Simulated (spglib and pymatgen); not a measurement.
# CsFeF4: a form to analyse

A powder of CsFeF4 is tetragonal.

Simulated powder pattern, Cu Kα, λ = 1.54184 Å (kinematic, ideal powder, no thermal factors, no anomalous dispersion; the 18 strongest lines at most, above 1 %, up to 2θ = 90°):

| 2θ (°) | I/Imax (%) |
|---|---|
| 26.63 | 100 |
| 27.51 | 21 |
| 32.39 | 32 |
| 35.30 | 19 |
| 35.99 | 11 |
| 37.85 | 7.9 |
| 43.00 | 11 |
| 43.44 | 4.9 |
| 46.46 | 22 |
| 48.11 | 19 |
| 54.36 | 27 |
| 54.85 | 13 |
| 66.92 | 4.4 |
| 67.81 | 5.9 |
| 69.11 | 11 |
| 74.24 | 5.3 |
| 74.66 | 5.3 |
| 83.75 | 4.6 |

Index the lines and give the lattice centring and cell parameters.

Centring P, a = 7.817 Å, b = 7.817 Å, c = 6.484 Å, α = 90.00°, β = 90.00°, γ = 90.00°. Lines: 26.63° (201), 27.51° (002), 32.39° (220), 35.30° (221), 35.99° (202), 37.85° (212), 43.00° (222), 43.44° (103), 46.46° (400), 48.11° (203), 54.36° (421), 54.85° (402), 66.92° (224), 67.81° (440), 69.11° (423), 74.24° (601), 74.66° (442), 83.75° (622). The structure behind the pattern has space group P4/nmm, origin choice 1 (No. 129); the lines alone need not fix it.

Coordinates from mp-554225 of the Materials Project (computed, not measured). (spglib and pymatgen; tolerance 0.01 Å.)
